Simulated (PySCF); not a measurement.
Gas-phase reaction: 2 WO2F2 + O2 → 2 WO3 + 4 F

Method: PySCF energies plus ideal-gas RRHO corrections (1 bar). † marks an energy on the PBE0/def2-TZVP geometry and frequencies. CCSD(T) freezes the core. Open shells (unrestricted): O2 (multiplicity 3), F (multiplicity 2, electronic degeneracy 6); the rest are closed-shell singlets. Spin-orbit splitting is ignored; it lowers the true energy and changes the entropy of F. B3LYP is the form with VWN-RPA correlation. W: scalar-relativistic def2 core potential, no spin-orbit coupling. WO2F2: computed as isolated molecules; such fragments, hydroxides, amides, oligomers or adducts are transient or little studied in the gas. CCSD(T) isn't extrapolated to the basis-set limit; its ΔH°(298 K) is 1584.5 kJ in def2-SVP and 1637.2 kJ in def2-TZVPP. The harmonic model lacks anharmonicity and excited electronic states, which grow with temperature; levels with a mode under 35 cm⁻¹ are left out. Warning, large T1 diagnostic: WO2F2, WO3 (CCSD(T)/def2-SVP†).

```csv
level,"ΔE electronic, kJ","ΔH°(298 K), kJ","ΔS°(298 K), J/K","ΔG°(1400 K), kJ"
B3LYP/def2-TZVP†,1686,1675,373,1147
BLYP/def2-TZVP†,1709,1697,373,1169
CCSD(T)/def2-SVP†,1596,1585,373,1057
HF/def2-TZVP†,1338,1326,373,798
M06-2X/def2-TZVP†,1709,1697,373,1169
PBE0/def2-SVP†,1716,1704,373,1177
r2SCAN/def2-TZVP†,1731,1719,373,1191
```
ΔH° is lowest at HF/def2-TZVP† and highest at r2SCAN/def2-TZVP†. No reference value is set beside these.
